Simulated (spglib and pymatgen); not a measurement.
Space group F-43m (No. 216); a = 6.821 Å, b = 6.821 Å, c = 6.821 Å, α = 90.00°, β = 90.00°, γ = 90.00°

```
atom  site  symmetry       x       y       z
----  ----  --------  ------  ------  ------
Sc      4a      -43m  0.0000  0.0000  0.0000
Cd      4c      -43m  0.2500  0.2500  0.2500
Ni     16e       .3m  0.6245  0.6245  0.6245
```

### Question
Describe the stacking of atomic layers parallel to (211) and the surface mesh of an ideal cut.

### Answer
Surface mesh 4.823 Å × 11.814 Å, angle 90.0°, area 56.98 Å². The stacking repeats (up to a lateral shift) every 1.392 Å. Layers (atoms within 0.1 Å grouped), per mesh:

```json
[
 {"layer": "1", "height (Å)": "0.00", "atoms": "Ni2", "gap to next (Å)": "0.69"},
 {"layer": "2", "height (Å)": "0.69", "atoms": "Ni2 Cd Sc", "gap to next (Å)": "0.70"}
]
```

Structure: Materials Project mp-1077397, relaxed with DFT. By spglib and pymatgen, symprec 0.01 Å.
